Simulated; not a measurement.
Input for the program: U-PBE/cc-pVTZ on CHF3 (SMILES FC(F)F), a point of a bond scan (R = 3.619 Å).

Input for the program:
```yaml
crystal:
  periodic: [false, false, false]
  atoms:
    - {symbol: F, position_ang: [2.99648826, -1.62702467, -0.85191494]}
    - {symbol: C, position_ang: [0.00642121, 0.02741019, 0.33826931]}
    - {symbol: F, position_ang: [-1.05857462, -0.68586080, -0.05315646]}
    - {symbol: F, position_ang: [-0.06256475, 1.24010295, -0.22812539]}
    - {symbol: H, position_ang: [0.02704591, 0.11545069, 1.42477780]}
basis:
  gaussian:
    orbitals: cc-pVTZ
hamiltonian:
  xc: {name: PBE}
magnetization: {spin_polarized: true, initial_magnetization: 0}
```

The head of its log:

```
WARN dft: RAYON_NUM_THREADS=1 ignored (pool sized by the plan → 1); use --threads N
Functional definition: PBE
integrals: 0.03 GiB planned
662 factors; their error is unknown
mean field: 0.37 GiB planned
mean field evaluation 1: about -9184.2881 eV, gradient 4.2e1 eV
mean field evaluation 2: about -8771.9164 eV, gradient 1.6e2 eV
```

Task: Give the final energy of this run.

Result: -337.8542 hartree. Its determinant has ⟨S²⟩ = 0.72, a mixture of spin states.
